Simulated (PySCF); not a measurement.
Gas-phase reaction: 4 CH2Cl + C3H4 (allene) → CCl4 + 2 C3H6 (cyclic)

Method: PySCF energies plus ideal-gas RRHO corrections (1 bar). † marks an energy on the PBE0/def2-TZVP geometry and frequencies; other levels use their own. MP2 freezes the core. 6-31G* has spherical d functions here. Open shells (unrestricted): CH2Cl (multiplicity 2); the rest are closed-shell singlets. B3LYP is the form with VWN-RPA correlation. CH2Cl: computed as isolated molecules; such fragments, hydroxides, amides, oligomers or adducts are transient or little studied in the gas. MP2 isn't extrapolated to the basis-set limit. Warning, point group unlike the PBE0 one: CH2Cl (B3LYP/6-31G*).

| level | ΔH°(298 K), kJ |
|---|---|
| B3LYP/6-31G* | [?] |
| BLYP/def2-TZVP† | [?] |
| HF/def2-TZVP† | -343 |
| MP2/def2-SVP† | -716 |
| PBE/def2-SVP | [?] |
| PBE0/def2-SVP† | -658 |
| PBE0/def2-TZVP | [?] |
| r2SCAN/def2-TZVP† | -563 |
| ωB97M-V/def2-TZVP† | -642 |
| ωB97X-V/def2-TZVP† | -649 |

Question: What belongs in the gaps?

Answer: 
- B3LYP/6-31G*, ΔH°(298 K), kJ: -568
- BLYP/def2-TZVP†, ΔH°(298 K), kJ: -498
- PBE/def2-SVP, ΔH°(298 K), kJ: -656
- PBE0/def2-TZVP, ΔH°(298 K), kJ: -610
